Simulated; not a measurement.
Someone proposes this structure and relaxes it. [Al(Me)(OSiH3)2]+, multiplicity 4.

```xyz
15

Al     0.2308     0.3408     0.3390
C      1.0447     1.7008     1.5070
H      1.7151     1.3185     2.2737
H      0.3156     2.2693     1.9914
H      1.6153     2.4185     0.9034
O     -0.8975     0.8206    -0.8300
Si    -1.9977     1.2068    -1.9406
H     -3.2955     0.8691    -1.4480
H     -1.6233     0.4469    -3.1890
H     -1.8129     2.6841    -2.1797
O      0.6243    -1.2784     0.4364
Si     0.9490    -2.8845     0.4968
H     -0.2924    -3.5857     0.9336
H      1.9976    -3.0564     1.5113
H      1.4269    -3.2705    -0.8051
```
Charge +1, spin multiplicity 4.

Question: Describe the outcome of relaxing it with PBE0/def2-TZVP, unrestricted as run.

Answer: After 53 energy evaluations the energy has fallen by 3.04 eV and it ends as a complex of AlH6O2Si2 + CH3 (closest contact Al1···C2 2.6 Å, total charge +1). Against the intended bonding: No longer counted as bonds: Al1–C2 (1.97 → 2.57 Å). The end point (Cs): minimum.

Final geometry:
```xyz
15

Al    -0.6547     0.3487     1.3674
C      1.4833     1.7555     1.1551
H      1.8608     1.2837     2.0580
H      0.8778     2.6536     1.2396
H      1.9850     1.5551     0.2172
O     -1.2171     0.7842    -0.2116
Si    -1.8206     0.9755    -1.7338
H     -2.6950    -0.1692    -2.0764
H     -0.7144     1.1999    -2.6904
H     -2.6444     2.2270    -1.5833
O      0.1491    -1.1206     0.9279
Si     0.7202    -2.5702     0.3889
H     -0.3935    -3.3768    -0.1606
H      1.2287    -3.1939     1.6615
H      1.8347    -2.3525    -0.5593
```

At this level the state lies 3.74 eV above the end found at multiplicity 2. At the end point <S²> = 3.76. Which piece holds the charge and spin is not read from the run. Bonds are judged by distance (1.2 times the sum of covalent radii, 1.32 for bridging hydrogen, 1.5 where pieces are held stiffly; atoms across a flat four-ring of two O, N, S or halogen bridges, and doubly bridged s-block atoms, are not joined).
